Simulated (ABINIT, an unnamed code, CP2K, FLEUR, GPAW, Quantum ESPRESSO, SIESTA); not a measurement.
## V₃Re (P1, 4 atoms in the cell) computed with different codes at matched settings

Self-consistent single point.

```
CELL_PARAMETERS angstrom
      0.00000     3.00145     3.00145
      3.00145     0.00000     3.00145
      3.00145     3.00145     0.00000
ATOMIC_POSITIONS crystal
  V  0.76781 0.74881 0.74758
  V  0.25730 0.24710 0.25073
  V  0.98491 0.99468 0.99541
  Re 0.48998 0.50941 0.50629
```

All programs got the same cell, k-point mesh and kind of occupations (in the unnamed code's words: kpoints.mp_grid.grid = 5 5 5; scf.occupations.method = gaussian; scf.occupations.width = 0.1 eV); potentials, basis and cutoffs are each program's usual ones.

```json
[
 {"code": "Quantum ESPRESSO", "model": "LDA (PW92), PseudoDojo standard norm-conserving (LDA) pseudopotentials", "pressure (GPa)": "-10.50", "largest force (eV/Å)": "1.134", "cutoff": "85 Ry"},
 {"code": "ABINIT", "model": "LDA (PW92), PAW (JTH v2.0 LDA PAW)", "pressure (GPa)": "-9.88", "largest force (eV/Å)": "1.143", "cutoff": "30 Ha"},
 {"code": "CP2K", "model": "LDA (Pade form), GPW, DZVP-MOLOPT-SR-GTH basis, GTH-PADE potentials (GTH_POTENTIALS)", "pressure (GPa)": "-22.62", "largest force (eV/Å)": "1.172", "cutoff": "grid 600 Ry"},
 {"code": "FLEUR", "model": "LDA (Perdew-Zunger), all-electron FLAPW (FLEUR), scalar-relativistic valence", "pressure (GPa)": "–", "largest force (eV/Å)": "1.142", "cutoff": "Kmax 3.6 1/bohr"},
 {"code": "GPAW", "model": "LDA (Perdew-Wang 92), GPAW PAW datasets LDA (gpaw-data 1.0.1)", "pressure (GPa)": "-10.04", "largest force (eV/Å)": "1.134", "cutoff": "800 eV"},
 {"code": "unnamed code", "model": "LDA (PW92), default PAW files made with PBE", "pressure (GPa)": "-10.49", "largest force (eV/Å)": "1.128", "cutoff": "default"},
 {"code": "SIESTA", "model": "LDA PW92, numerical atomic orbitals DZP, PseudoDojo LDA standard norm-conserving potentials (rewritten from UPF to PSML)", "pressure (GPa)": "-13.87", "largest force (eV/Å)": "–", "cutoff": "grid 400 Ry"}
]
```

Size of the force on each atom (eV/Å): Sizes of forces hide their directions.

```json
[
 {"code": "Quantum ESPRESSO", "V1": "1.078", "V2": "0.543", "V3": "1.134", "Re4": "0.883"},
 {"code": "ABINIT", "V1": "1.092", "V2": "0.548", "V3": "1.143", "Re4": "0.893"},
 {"code": "CP2K", "V1": "1.023", "V2": "0.492", "V3": "1.172", "Re4": "0.692"},
 {"code": "FLEUR", "V1": "1.105", "V2": "0.562", "V3": "1.142", "Re4": "0.911"},
 {"code": "GPAW", "V1": "1.070", "V2": "0.539", "V3": "1.134", "Re4": "0.870"},
 {"code": "unnamed code", "V1": "1.074", "V2": "0.541", "V3": "1.128", "Re4": "0.882"}
]
```

A dash marks a value that a program does not give, or that is left out as unsure.

The spread over the programs that give each value: pressure within 12.74 GPa; largest force within 0.044 eV/Å.

The starting cell comes from a database of computed structures (which also holds hypothetical and non-ambient phases and stackings), without a prior relaxation at this level. Its atoms were displaced at random from the sites of space group no. 225. On the unnamed code's run: Spin-orbit coupling is off. Spin polarisation is off. In the base run, with a pressure of about -10 GPa the cell is away from its equilibrium volume at this level. In the base run, forces exceed 1 eV/Å.

Why do the programs differ, and what cannot be compared?

Differences of this kind can come from the potentials, where these differ, and from what each basis and cutoff leave unconverged. The valence holds different numbers of electrons (Quantum ESPRESSO 54, ABINIT 54, CP2K 54, FLEUR 54, GPAW 52, the unnamed code 54, SIESTA 54). The zero of total energies and Fermi levels follows the potentials and each program's conventions, so they are not compared here. CP2K and SIESTA use small atom-centred bases, whose incompleteness enters pressures, forces and empty levels differently from a plane-wave cutoff. FLEUR treats all electrons, but the usual bases taken here (sphere radii, linearisation, local orbitals, empty states) were not tested for convergence, so the values are no reference for the others. The unnamed code's pressure is given at a fixed set of plane waves, as the other plane-wave codes print theirs; with its correction for the finite basis it is -10.40 GPa. In the pressure, CP2K (by 12.36) and SIESTA (by 3.61) lie more than 1 GPa from the median of the plane-wave programs. In the force vectors, CP2K (by 0.192) lies more than 0.08 eV/Å from the median of the plane-wave programs.

Left out of this page: Elk (stopped by limits of time or memory).

Keys are those of the unnamed code.
